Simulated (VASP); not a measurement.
# NiI2: the band gap, functional by functional, part 2 of 3

How does the band gap of NiI2 depend on the functional? The starting structure is a cell with measured lattice constants from the literature and the atomic positions of a computed structure of the Materials Project. Cell and atoms stay as given. Meshes and data sets differ where the inputs say so.

VASP 6.6.1.

Results so far: LDA no gap; PBE 0.213 eV.

**4. Bands with r2SCAN**

Level of this step: r2SCAN, spin-polarised from an antiferromagnetic start; plane waves and PAW (I, Ni) (VASP).

r2SCAN adds the kinetic-energy density, costs more than a GGA and is run with LASPH.

Input file INCAR:

```
SYSTEM = NiI2
PREC = Accurate
ENCUT = 350
EDIFF = 1E-06
NELM = 100
ISMEAR = 0
SIGMA = 0.03
LREAL = .FALSE.
ALGO = Normal
METAGGA = R2SCAN
LASPH = .TRUE.
NBANDS = 43
ISPIN = 2
MAGMOM = 0 0 0 0 1 -1
LMAXMIX = 4
LORBIT = 11
LWAVE = .FALSE.
LCHARG = .FALSE.
KPAR = 8
```

Input file POSCAR:

```
NiI2
1.0
    1.9640000463      1.1339159554      6.6028330000
   -1.9640000463      1.1339159554      6.6028330000
    0.0000000000     -4.5356638218     13.2056660000
I Ni
4 2
Direct
    0.7395384500      0.7395384500      0.3697692250
    0.7395384500      0.7395384500      0.8697692250
    0.2604615500      0.2604615500      0.1302307750
    0.2604615500      0.2604615500      0.6302307750
    0.0000000000      0.0000000000      0.0000000000
    0.0000000000      0.0000000000      0.5000000000
```

Input file KPOINTS:

```
Automatic mesh
0
Gamma
6 6 4
0 0 0
```

Input file KPOINTS_OPT:

```
Line mode
8
Line-mode
Reciprocal
  0.00000000   0.00000000   0.00000000 GAMMA
  0.50000000   0.50000000   0.00000000 Y

  0.50000000   0.50000000   0.00000000 Y
 -0.25562949  -0.25562949  -1.79543934 F

 -0.25562949  -0.25562949  -1.79543934 F
  0.50000000   0.50000000   0.50000000 L

  0.50000000   0.50000000   0.50000000 L
  0.73525411   0.26474589   0.50000000 I

  0.26474589  -0.26474589   0.50000000 I1
  0.00000000   0.00000000   0.50000000 Z

  0.00000000   0.00000000   0.50000000 Z
  1.25562949   1.25562949   2.79543934 F1

  0.50000000   0.50000000   0.00000000 Y
  0.65683607   0.34316393   0.00000000 X1

  0.34316393  -0.34316393   0.00000000 X
  0.00000000   0.00000000   0.00000000 GAMMA

  0.00000000   0.00000000   0.00000000 GAMMA
  0.50000000   0.00000000   0.00000000 N

  0.50000000   0.00000000   0.50000000 M
  0.00000000   0.00000000   0.00000000 GAMMA
```

The projector-augmented-wave data sets are I and Ni (PBE family, release 64).

On the command line:

```sh
mpirun -np 8 vasp_std
```

Log:

```text
[banner, memory and clock lines left out]
running    8 mpi-ranks, on    1 nodes
[...]
[... a notice as in an earlier step ...]

|                                                                             |
|               ----> ADVICE to this user running VASP <----                  |
|                                                                             |
|     You enforced a specific xc type in the INCAR file but a different       |
|     [... a line on the potential file left out ...]
|     I HOPE YOU KNOW WHAT YOU ARE DOING!                                     |
|                                                                             |

 LDA part: xc-table for (None), standard interpolation
 POSCAR, INCAR and KPOINTS ok, starting setup
[...]
entering main loop
       N       E                     dE             d eps       ncg     rms          rms(c)
DAV:   1     0.177224380200E+03    0.17722E+03   -0.14562E+04  8084   0.758E+02
DAV:   2    -0.103177214898E+03   -0.28040E+03   -0.25711E+03  8844   0.203E+02
[...]
1 F= -.12396266E+03 E0= -.12396266E+03  d E =-.357573E-24  mag=     0.0000
 Start KPOINTS_OPT (optional k-point list driver)
k-point batch [1-47\80]
       N       E                     dE             ncg
DAV:   1     0.149937773029E+05   -0.89113E+04     8084
DAV:   2     0.160383029573E+04   -0.13390E+05     8833
DAV:   3     0.218034791038E+03   -0.13858E+04     9826
DAV:   4     0.177236203179E+03   -0.40799E+02    10170
DAV:   5     0.176084819459E+03   -0.11514E+01    11539
DAV:   6     0.176071177480E+03   -0.13642E-01    10366
DAV:   7     0.176070725713E+03   -0.45177E-03    12036
DAV:   8     0.176070723327E+03   -0.23861E-05     7384
DAV:   9     0.176070722944E+03   -0.38314E-06     6602
k-point batch [48-80\80]
       N       E                     dE             ncg
DAV:   1     0.187502404579E+05   -0.10815E+05     5676
DAV:   2     0.946607983904E+04   -0.92842E+04     6284
DAV:   3     0.852263549798E+04   -0.94344E+03     6914
DAV:   4     0.849512734334E+04   -0.27508E+02     7002
DAV:   5     0.849430924173E+04   -0.81810E+00     8006
DAV:   6     0.849429851946E+04   -0.10722E-01     7070
DAV:   7     0.849429809694E+04   -0.42252E-03     8402
DAV:   8     0.849429809496E+04   -0.19747E-05     4973
DAV:   9     0.849429809470E+04   -0.25912E-06     4555
```

It took 11 min on 8 MPI ranks of Intel Xeon 6975P-C (Granite Rapids), shared host; peak memory 8.1 GiB.

Parts of OUTCAR (step 4):

```text
  Total        2.6406291      2.5318505      4.5048774      0.0000000     -0.0104840      0.0000000
  in kB       23.9764048     22.9887168     40.9034214      0.0000000     -0.0951930      0.0000000
  external PRESSURE =      29.2895143 kB  Pullay stress =       0.0000000 kB

 POSITION                                       TOTAL-FORCE (eV/Angst)
 -----------------------------------------------------------------------------------
      0.00000     -0.00000     14.64915         0.000000     -0.000144      0.758362
      0.00000     -2.26783     21.25198         0.000000     -0.000144      0.758362
      0.00000     -0.00000      5.15935         0.000000      0.000144     -0.758362
      0.00000     -2.26783     11.76219         0.000000      0.000144     -0.758362
      0.00000      0.00000      0.00000        -0.000000     -0.000000     -0.000000
      0.00000     -2.26783      6.60283         0.000000     -0.000000     -0.000000
 -----------------------------------------------------------------------------------
    total drift:                               -0.000000     -0.000000     -0.000000

  FREE ENERGIE OF THE ION-ELECTRON SYSTEM (eV)
  ---------------------------------------------------
  free  energy   TOTEN  =      -123.9626637911 eV

  energy  without entropy=     -123.9626637911  energy(sigma->0) =     -123.96266379

 magnetization (x)
# of ion       s       p       d       tot
------------------------------------------
    1       -0.004  -0.069  -0.000  -0.074
    2        0.004   0.069   0.000   0.074
    3        0.004   0.069   0.000   0.074
    4       -0.004  -0.069  -0.000  -0.074
    5        0.002  -0.003   1.355   1.355
    6       -0.002   0.003  -1.355  -1.355
--------------------------------------------------
tot          0.000   0.000   0.000   0.000

[... 2 parts as in an earlier step ...]

[... 1 further part left out ...]
[key lines of the parts left out:]
E-fermi :   4.5825
```

r2SCAN gives a least gap of 1.011 eV, and a least direct gap of 1.099 eV.

**5. Bands with TB-mBJ**

TB-mBJ is a local potential fitted to gaps: it costs far less than a hybrid but gives no energy. Its energies, forces and stress mean nothing.

Changes to INCAR since step 4:

```diff
@@ -4,3 +4,3 @@
 EDIFF = 1E-06
-NELM = 100
+NELM = 150
 ISMEAR = 0
@@ -9,3 +9,3 @@
 ALGO = Normal
-METAGGA = R2SCAN
+METAGGA = MBJ
 LASPH = .TRUE.
```

POSCAR is that of step 4.

KPOINTS is that of step 4.

KPOINTS_OPT is that of step 4.

On the command line:

```sh
mpirun -np 8 vasp_std
```

Log:

```text
[banner, memory and clock lines left out]
running    8 mpi-ranks, on    1 nodes
[...]
[... a notice as in an earlier step ...]

 [... a notice as in an earlier step ...]

 LDA part: xc-table for (None), standard interpolation
 POSCAR, INCAR and KPOINTS ok, starting setup
[...]
entering main loop
       N       E                     dE             d eps       ncg     rms          rms(c)
DAV:   1     0.182634156233E+04    0.18263E+04   -0.13963E+04  8084   0.735E+02
DAV:   2     0.155306869117E+04   -0.27327E+03   -0.24973E+03  8829   0.195E+02
DAV:   3     0.152636038943E+04   -0.26708E+02   -0.25834E+02  9868   0.724E+01
DAV:   4     0.152560289116E+04   -0.75750E+00   -0.75525E+00  9741   0.131E+01
[...]
DAV:  61     0.154041946998E+04    0.12840E-05   -0.50213E-13  4141   0.166E-05    0.294E-05
DAV:  62     0.154041946868E+04   -0.12984E-05    0.25723E-12  4141   0.128E-05    0.209E-05
DAV:  63     0.154041946773E+04   -0.95384E-06    0.22995E-12  4135   0.709E-06
   1 F= 0.15404195E+04 E0= 0.15404195E+04  d E =-.187808E-11  mag=    -0.0000
 Start KPOINTS_OPT (optional k-point list driver)
k-point batch [1-47\80]
       N       E                     dE             ncg
DAV:   1     0.157962255025E+05   -0.81089E+04     8084
DAV:   2     0.268024885935E+04   -0.13116E+05     8929
DAV:   3     0.135630060020E+04   -0.13239E+04     9791
DAV:   4     0.132345990778E+04   -0.32841E+02     9960
DAV:   5     0.132160493259E+04   -0.18550E+01    13901
DAV:   6     0.132159127090E+04   -0.13662E-01    10150
DAV:   7     0.132159074202E+04   -0.52888E-03    12762
DAV:   8     0.132159073324E+04   -0.87832E-05     8958
DAV:   9     0.132159073255E+04   -0.68786E-06     6741
k-point batch [48-80\80]
       N       E                     dE             ncg
DAV:   1     0.193314051834E+05   -0.10234E+05     5676
DAV:   2     0.102311767768E+05   -0.91002E+04     6323
DAV:   3     0.933081723942E+04   -0.90036E+03     6924
DAV:   4     0.930886794856E+04   -0.21949E+02     6839
DAV:   5     0.930762157975E+04   -0.12464E+01     9668
DAV:   6     0.930761177318E+04   -0.98066E-02     6987
DAV:   7     0.930761137606E+04   -0.39712E-03     8998
DAV:   8     0.930761137044E+04   -0.56198E-05     5920
DAV:   9     0.930761137002E+04   -0.42155E-06     4529
```

It took 9.6 min on 8 MPI ranks; peak memory 7.2 GiB.

OUTCAR, selected parts (step 5):

```text
  Total      -69.1200846    -68.9647526    -66.2961343      0.0000000     -0.0246938      0.0000000
  in kB     -627.5970942   -626.1867099   -601.9561678      0.0000000     -0.2242152      0.0000000
  external PRESSURE =    -618.5799906 kB  Pullay stress =       0.0000000 kB

 POSITION                                       TOTAL-FORCE (eV/Angst)
 -----------------------------------------------------------------------------------
      0.00000     -0.00000     14.64915         0.000000     -0.007059      1.025122
      0.00000     -2.26783     21.25198         0.000000     -0.007059      1.025122
      0.00000     -0.00000      5.15935         0.000000      0.007059     -1.025122
      0.00000     -2.26783     11.76219         0.000000      0.007059     -1.025122
      0.00000      0.00000      0.00000        -0.000000      0.000000     -0.000000
      0.00000     -2.26783      6.60283         0.000000      0.000000     -0.000000
 -----------------------------------------------------------------------------------
    total drift:                               -0.000000     -0.000000     -0.000000

  FREE ENERGIE OF THE ION-ELECTRON SYSTEM (eV)
  ---------------------------------------------------
  free  energy   TOTEN  =      1540.4194677257 eV

  energy  without entropy=     1540.4194677257  energy(sigma->0) =     1540.41946773

 magnetization (x)
# of ion       s       p       d       tot
------------------------------------------
    1       -0.008  -0.061   0.000  -0.069
    2        0.008   0.061  -0.000   0.069
    3        0.008   0.061  -0.000   0.069
    4       -0.008  -0.061   0.000  -0.069
    5       -0.001  -0.007   1.510   1.502
    6        0.001   0.007  -1.510  -1.502
--------------------------------------------------
tot          0.000   0.000   0.000   0.000

[... 2 parts as in an earlier step ...]

[... 1 further part left out ...]
[key lines of the parts left out:]
E-fermi :   4.7719
```

TB-mBJ gives a least gap of 1.774 eV, and a least direct gap of 1.829 eV.

**6. Bands with LDA+U (Ni d 6.2 eV)**

The U is chosen by hand, not computed for this crystal, and pushes the named shell towards whole occupations.

Input file INCAR:

```
SYSTEM = NiI2
PREC = Accurate
ENCUT = 350
EDIFF = 1E-06
NELM = 100
ISMEAR = 0
SIGMA = 0.03
LREAL = .FALSE.
ALGO = Normal
GGA = CA
NBANDS = 43
ISPIN = 2
MAGMOM = 0 0 0 0 1 -1
LDAU = .TRUE.
LDAUTYPE = 2
LDAUL = -1 2
LDAUU = 0 6.2
LDAUJ = 0 0
LDAUPRINT = 1
LASPH = .TRUE.
LMAXMIX = 4
LORBIT = 11
LWAVE = .FALSE.
LCHARG = .FALSE.
KPAR = 8
```

POSCAR is that of step 5.

KPOINTS is that of step 5.

KPOINTS_OPT is that of step 5.

PAW data sets: I and Ni (LDA family, release 64).

On the command line:

```sh
mpirun -np 8 vasp_std
```

Log:

```text
[banner, memory and clock lines left out]
running    8 mpi-ranks, on    1 nodes
[...]
[... a notice as in an earlier step ...]

 LDA part: xc-table for (Slater(with rela. corr.)+CA(PZ))
 , standard interpolation
 POSCAR, INCAR and KPOINTS ok, starting setup
[...]
entering main loop
       N       E                     dE             d eps       ncg     rms          rms(c)
DAV:   1     0.289018418869E+03    0.28902E+03   -0.14553E+04  8092   0.747E+02
DAV:   2     0.165444340849E+02   -0.27247E+03   -0.25309E+03  8913   0.201E+02
DAV:   3    -0.133422844371E+02   -0.29887E+02   -0.29049E+02  9743   0.796E+01
DAV:   4    -0.142675552526E+02   -0.92527E+00   -0.92354E+00 10015   0.147E+01
[...]
DAV:  16    -0.164274831569E+02   -0.46545E-05   -0.10733E-05 10198   0.240E-02    0.119E-02
DAV:  17    -0.164274851312E+02   -0.19743E-05   -0.10452E-06  6277   0.228E-02    0.571E-03
DAV:  18    -0.164274855982E+02   -0.46695E-06   -0.22656E-06  7032   0.119E-02
   1 F= -.16427486E+02 E0= -.16427486E+02  d E =-.898149E-14  mag=     0.0000
 Start KPOINTS_OPT (optional k-point list driver)
k-point batch [1-47\80]
       N       E                     dE             ncg
DAV:   1     0.131583649975E+05   -0.10747E+05     8092
DAV:   2     0.345571754242E+03   -0.12813E+05     8706
DAV:   3    -0.115442516571E+04   -0.15000E+04     9911
DAV:   4    -0.119827806938E+04   -0.43853E+02     9924
DAV:   5    -0.119949317059E+04   -0.12151E+01    11138
DAV:   6    -0.119951156116E+04   -0.18391E-01     9977
DAV:   7    -0.119951243619E+04   -0.87503E-03    12074
DAV:   8    -0.119951244180E+04   -0.56117E-05     7371
DAV:   9    -0.119951244224E+04   -0.43814E-06     6645
k-point batch [48-80\80]
       N       E                     dE             ncg
DAV:   1     0.174872235884E+05   -0.12078E+05     5676
DAV:   2     0.858770904102E+04   -0.88995E+04     6223
DAV:   3     0.755754215869E+04   -0.10302E+04     6965
DAV:   4     0.752790042542E+04   -0.29642E+02     6879
DAV:   5     0.752708349601E+04   -0.81693E+00     7765
DAV:   6     0.752707115569E+04   -0.12340E-01     6995
DAV:   7     0.752707062401E+04   -0.53168E-03     8386
DAV:   8     0.752707062021E+04   -0.38014E-05     5093
DAV:   9     0.752707061992E+04   -0.29025E-06     4539
```

Elapsed: 3.3 min, on 8 MPI ranks; peak memory 6 GiB.

Parts of OUTCAR (step 6):

```text
  Total       -2.0973090     -2.1724735      0.5898697      0.0000000     -0.0057696      0.0000000
  in kB      -19.0431627    -19.7256426      5.3559037      0.0000000     -0.0523869      0.0000000
  external PRESSURE =     -11.1376338 kB  Pullay stress =       0.0000000 kB

 POSITION                                       TOTAL-FORCE (eV/Angst)
 -----------------------------------------------------------------------------------
      0.00000     -0.00000     14.64915        -0.000000      0.001311      0.337738
      0.00000     -2.26783     21.25198        -0.000000      0.001311      0.337738
      0.00000     -0.00000      5.15935        -0.000000     -0.001311     -0.337738
      0.00000     -2.26783     11.76219        -0.000000     -0.001311     -0.337738
      0.00000      0.00000      0.00000        -0.000000     -0.000000     -0.000000
      0.00000     -2.26783      6.60283         0.000000     -0.000000     -0.000000
 -----------------------------------------------------------------------------------
    total drift:                               -0.000000      0.000000     -0.000000

  FREE ENERGIE OF THE ION-ELECTRON SYSTEM (eV)
  ---------------------------------------------------
  free  energy   TOTEN  =       -16.4274855982 eV

  energy  without entropy=      -16.4274855982  energy(sigma->0) =      -16.42748560

 magnetization (x)
# of ion       s       p       d       tot
------------------------------------------
    1       -0.003  -0.056  -0.000  -0.060
    2        0.003   0.056   0.000   0.060
    3        0.003   0.056   0.000   0.060
    4       -0.003  -0.056  -0.000  -0.060
    5        0.006   0.005   1.427   1.437
    6       -0.006  -0.005  -1.427  -1.437
--------------------------------------------------
tot          0.000   0.000  -0.000  -0.000

[... 2 parts as in an earlier step ...]

[... 1 further part left out ...]
[key lines of the parts left out:]
E-fermi :   4.3149
```

LDA+U (Ni d 6.2 eV) gives a least gap of 1.184 eV, and a least direct gap of 1.234 eV.

**7. Bands with r2SCAN+U (Ni d 3.1 eV)**

Changes to INCAR since step 6:

```diff
@@ -9,3 +9,4 @@
 ALGO = Normal
-GGA = CA
+METAGGA = R2SCAN
+LASPH = .TRUE.
 NBANDS = 43
@@ -16,6 +17,5 @@
 LDAUL = -1 2
-LDAUU = 0 6.2
+LDAUU = 0 3.1
 LDAUJ = 0 0
 LDAUPRINT = 1
-LASPH = .TRUE.
 LMAXMIX = 4
```

POSCAR is that of step 6.

KPOINTS is that of step 6.

KPOINTS_OPT is that of step 6.

Potentials, in the order of the species: I and Ni (PBE family, release 64).

On the command line:

```sh
mpirun -np 8 vasp_std
```

Log:

```text
[... set-up lines as in an earlier step ...]
 entering main loop
       N       E                     dE             d eps       ncg     rms          rms(c)
DAV:   1     0.181369861451E+03    0.18137E+03   -0.14733E+04  8092   0.761E+02
DAV:   2    -0.977070543310E+02   -0.27908E+03   -0.25732E+03  8905   0.204E+02
DAV:   3    -0.126389725695E+03   -0.28683E+02   -0.27830E+02  9791   0.772E+01
DAV:   4    -0.127191447547E+03   -0.80172E+00   -0.80032E+00  9813   0.138E+01
[...]
DAV:  15    -0.121743805667E+03   -0.33784E-05   -0.79134E-06  9738   0.471E-02    0.115E-02
DAV:  16    -0.121743807847E+03   -0.21801E-05   -0.36978E-06  8588   0.952E-03    0.679E-03
DAV:  17    -0.121743807646E+03    0.20147E-06   -0.65922E-07  4645   0.131E-02
   1 F= -.12174381E+03 E0= -.12174381E+03  d E =-.623847E-20  mag=     0.0000
 Start KPOINTS_OPT (optional k-point list driver)
k-point batch [1-47\80]
       N       E                     dE             ncg
DAV:   1     0.137511890703E+05   -0.10154E+05     8084
DAV:   2     0.392794088919E+03   -0.13358E+05     8789
DAV:   3    -0.106340664494E+04   -0.14562E+04     9865
DAV:   4    -0.110348057393E+04   -0.40074E+02    10012
DAV:   5    -0.110463001718E+04   -0.11494E+01    11615
DAV:   6    -0.110464138605E+04   -0.11369E-01    10109
DAV:   7    -0.110464176314E+04   -0.37708E-03    12127
DAV:   8    -0.110464176511E+04   -0.19736E-05     7178
DAV:   9    -0.110464176547E+04   -0.35555E-06     6693
k-point batch [48-80\80]
       N       E                     dE             ncg
DAV:   1     0.178843985290E+05   -0.11681E+05     5676
DAV:   2     0.861367540905E+04   -0.92707E+04     6251
DAV:   3     0.761933126688E+04   -0.99434E+03     6939
DAV:   4     0.759241640195E+04   -0.26915E+02     6898
DAV:   5     0.759156541341E+04   -0.85099E+00     8113
DAV:   6     0.759155704247E+04   -0.83709E-02     6918
DAV:   7     0.759155677072E+04   -0.27174E-03     8503
DAV:   8     0.759155676932E+04   -0.14033E-05     4870
DAV:   9     0.759155676908E+04   -0.23472E-06     4537
```

Elapsed: 11 min, on 8 MPI ranks; peak memory 8 GiB; 88 min of CPU time.

(Part 2 of 3 ends here.)

[Lines on the potential files, build, host, timing and source positions are cut from VASP's logs without a mark.]

[Logs are printed without paths, hosts, clocks, repeated set-up lines and the standing remarks that a program may print on its own settings, such as how far it seeks lower states.]

[Hosts, paths, dates, database ids (printed as entryN), source tags and the programs' standing remarks are cut or masked in the printed files.]
